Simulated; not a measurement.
The compound is MnO2 (1T sheet).

The cell holds 3 atoms: 1 Mn and 2 O. Its edges and angles: a = 2.735 Å, b = 2.735 Å, c = 28.557 Å, α = 90.0°, β = 90.0°, γ = 120.0°. Vacuum lies along c.

```xyz
3
Lattice="0.0000 1.9338 1.9338 1.9338 -1.9338 0.0000 16.4876 16.4876 -16.4876" Properties=species:S:1:pos:R:3
Mn    5.3055    5.3055   -5.3055
O     7.1704    5.2366   -5.2366
O     5.3744    5.3744   -3.4406
```

The structure was relaxed with PBEsol. The structure was generated from a model, not taken from a measurement. The runs that relaxed it are not among those shown. The program's search for lower electronic states was switched off, so nothing shows that the state found is the lowest. PAW set soft_2, made with PBE.

A constrained-RPA run (non-magnetic PBEsol; Mn t2g + anion p, bands v8 to c1, 6×6×1 mesh, medium accuracy) builds 9 functions on bands 8.2 eV wide, with 15.0 electrons in the window. The bare on-site interaction is 22.3 eV and the bare J 0.84 eV.

Question: What U and J survive the screening?

On the Mn t2g shell, U = 6.28 eV (28 % of the bare value), U′ = 4.95 eV, J = 0.66 eV.

The parent state is non-magnetic and the interaction static (zero frequency); U depends on the window and the orbitals, so it belongs to this model alone. A window that holds the anion p bands defines a model with explicit ligands; its U belongs to that model and is not the U of DFT+U.

The run (SCF and constrained RPA, PBEsol, MnO2, 3 atoms, k-mesh 9×9×1, cutoff 420 eV, screening k-mesh 6×6×1) took 1.9 min on 8 threads of Arm Neoverse V2, shared host.

[Paths, hosts, dates, memory and timing lines, banners, echoed tables and standing remarks are left out of the program output.]

[Logs are printed without paths, hosts, clocks, repeated set-up lines and the standing remarks that a program may print on its own settings, such as how far it seeks lower states.]

[Runs of the session that timed out or met a known fault of the program may be left out.]

[Hosts, paths, dates, database ids (printed as entryN), source tags and the programs' standing remarks are cut or masked in the printed files.]
